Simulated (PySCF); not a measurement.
Gas-phase reaction: 3 SiH₂(NH₂)₂ + 2 SiN → 5 HSiNH₂ + 3 NH

Computed with PySCF and rigid-rotor harmonic-oscillator thermochemistry at 1 bar. † marks an energy on the PBE0/def2-TZVP geometry and frequencies; other levels use their own. 6-31G* has spherical d functions here. Open shells (unrestricted): SiN (multiplicity 2), NH (multiplicity 3); the rest are closed-shell singlets. B3LYP is the form with VWN-RPA correlation. SiH₂(NH₂)₂, HSiNH₂: computed as isolated molecules; such fragments, hydroxides, amides, oligomers or adducts are transient or little studied in the gas.

B3LYP/6-31G* gives ΔH°(298 K) = 964 kJ.

Question: What do LDA/def2-TZVP†, ωB97M-V/def2-TZVP†, PBE0/def2-SVP† give?

Answer: LDA/def2-TZVP†: 1327 kJ; ωB97M-V/def2-TZVP†: 1055 kJ; PBE0/def2-SVP†: 995 kJ. For scale, ΔH°(298 K) is 964 kJ at this level, 1055 kJ at ωB97M-V/def2-TZVP†, and runs from 964 to 2015 kJ over the 13 levels computed († marks an energy on the PBE0/def2-TZVP geometry).
